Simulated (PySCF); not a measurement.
Gas-phase reaction: 2 SiF(OH)₃ + 3 SiO = 2 SiO₂ + 2 FO + 3 H₂SiO

Energies from PySCF, thermal terms from the rigid-rotor harmonic-oscillator model, ideal gas at 1 bar. † marks an energy on the PBE0/def2-TZVP geometry and frequencies; other levels use their own. MP2 freezes the core. Open shells (unrestricted): FO (multiplicity 2); the rest are closed-shell singlets. Spin-orbit splitting is ignored; it lowers the true energy and changes the entropy of FO. SiF(OH)₃, H₂SiO: computed as isolated molecules; such fragments, hydroxides, amides, oligomers or adducts are transient or little studied in the gas. MP2 isn't extrapolated to the basis-set limit. Warning, point group unlike the PBE0 one: SiF(OH)₃ (PBE/def2-SVP).

PBE/def2-SVP gives ΔH°(298 K) = 2197 kJ.

Problem. What do MP2/def2-SVP†, PBE/def2-TZVP†, PBE0/def2-TZVP give?

Solution. MP2/def2-SVP†: 2441 kJ; PBE/def2-TZVP†: 2225 kJ; PBE0/def2-TZVP: 2365 kJ. For scale, ΔH°(298 K) is 2197 kJ at this level, 2450 kJ at ωB97M-V/def2-TZVP†, and runs from 1387 to 2539 kJ over the 20 levels computed († marks an energy on the PBE0/def2-TZVP geometry).
